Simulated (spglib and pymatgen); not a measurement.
# CaAs2F12: a form to analyse

```
CaAs2F12
1.0
    5.33801     0.00000     0.00000
    0.00000     5.33801     0.00000
    0.00000     0.00000     7.53197
Ca As F
1 2 12
Direct
  0.00000   0.00000   0.00000
  0.00000   0.50000   0.24905
  0.50000   0.00000   0.75095
  0.26323   0.22491   0.76817
  0.22491   0.73677   0.23183
  0.73677   0.77509   0.76817
  0.77509   0.26323   0.23183
  0.73677   0.22491   0.76817
  0.77509   0.73677   0.23183
  0.26323   0.77509   0.76817
  0.22491   0.26323   0.23183
  0.00000   0.50000   0.47393
  0.50000   0.00000   0.52607
  0.00000   0.50000   0.01092
  0.50000   0.00000   0.98908
```

Task: Give the reciprocal lattice vectors (with 2π) and the volume of the Brillouin zone.

Result: rows in 1/Å:
```
1.1771  0.0000  0.0000
0.0000  1.1771  0.0000
0.0000  0.0000  0.8342
```

Zone volume 1.156 Å⁻³.

Task: How many irreducible k-points remain of a Γ-centred 8×8×6 mesh, with time reversal?

Result: 60 of 384.

The structure is the DFT-relaxed one (GGA, GGA+U or r2SCAN) of Materials Project entry mp-1213993. Analysis: spglib and pymatgen, 0.01 Å.
